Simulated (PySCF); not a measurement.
Ga(H)(Me)(vinyl) (C₃H₇Ga), SMILES C=[CH][GaH][CH3].

The structure is a stationary point at r2SCAN-D4/def2-SVP. The structure was generated by enumeration; whether it is a known compound was not checked. One conformer was computed; it need not be the lowest.

Two levels are set side by side: PBE/def2-TZVP (PySCF) and r2SCAN/def2-TZVP (PySCF). Same geometry, gas phase. Differences are taken from unrounded values.

```json
[
 {"quantity": "orbital gap (eV)", "PBE": "4.23"},
 {"quantity": "highest occupied level (eV)", "PBE": "-6.50"},
 {"quantity": "lowest empty level (eV)", "PBE": "-2.27"},
 {"quantity": "dipole moment (D)", "PBE": "0.62"},
 {"quantity": "mean polarisability (bohr³)", "PBE": "68.0"}
]
```

Task: These are the PBE values. What does r2SCAN give? (The exact figures need the calculation; the answer reports its results.)

Result: 
| quantity | r2SCAN | PBE minus r2SCAN |
|---|---|---|
| orbital gap (eV) | 4.69 | -0.46 |
| highest occupied level (eV) | -6.75 | 0.25 |
| lowest empty level (eV) | -2.06 | -0.21 |
| dipole moment (D) | 0.60 | 0.01 |
| mean polarisability (bohr³) | 66.7 | 1.4 |

Rough cost on one machine, each run with all the roots and properties that it gave: r2SCAN against PBE about 3 times.
